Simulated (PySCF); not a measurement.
Gas-phase reaction: 6 AlH(CH3)2 → 3 Al2H6 + 4 C3H6 (cyclic)

Energies from PySCF, thermal terms from the rigid-rotor harmonic-oscillator model, ideal gas at 1 bar. † marks an energy on the PBE0/def2-TZVP geometry and frequencies; other levels use their own. CCSD(T) freezes the core. 6-31G* has spherical d functions here. All species are closed-shell singlets. B3LYP is the form with VWN-RPA correlation. Methyl groups turn as free rotors in AlH(CH3)2. AlH(CH3)2, Al2H6: computed as isolated molecules; such fragments, hydroxides, amides, oligomers or adducts are transient or little studied in the gas. CCSD(T) isn't extrapolated to the basis-set limit; its ΔH°(298 K) is 412.6 kJ in def2-SVP and 523.8 kJ in def2-TZVPP. The harmonic model lacks anharmonicity and excited electronic states, which grow with temperature; levels with a mode under 35 cm⁻¹ are left out.

ΔH° and ΔS° at 298 K: B3LYP/6-31G* 508 kJ, -89 J/K; B3LYP/def2-TZVP† 548 kJ, -93 J/K; CCSD(T)/def2-SVP† 413 kJ, -93 J/K; CCSD(T)/def2-TZVPP† 524 kJ, -93 J/K; HF/6-31G* 488 kJ, -90 J/K; HF/def2-TZVP† 498 kJ, -93 J/K.

With the heat capacities included, give log10 K (1 bar) at 600, 800, 1200, 2000, 2500 K from B3LYP/6-31G*, B3LYP/def2-TZVP†, CCSD(T)/def2-SVP†, CCSD(T)/def2-TZVPP†, HF/6-31G*, HF/def2-TZVP†.


```csv
T (K),B3LYP/6-31G*,B3LYP/def2-TZVP†,CCSD(T)/def2-SVP†,CCSD(T)/def2-TZVPP†,HF/6-31G*,HF/def2-TZVP†
600,-49.1,-52.9,-41.1,-50.8,-47.5,-48.6
800,-38.1,-41.0,-32.2,-39.5,-37.0,-37.8
1200,-26.7,-28.9,-23.0,-27.9,-26.2,-26.8
2000,-17.2,-18.8,-15.2,-18.1,-17.1,-17.5
2500,-14.1,-15.5,-12.7,-15.0,-14.2,-14.5
```
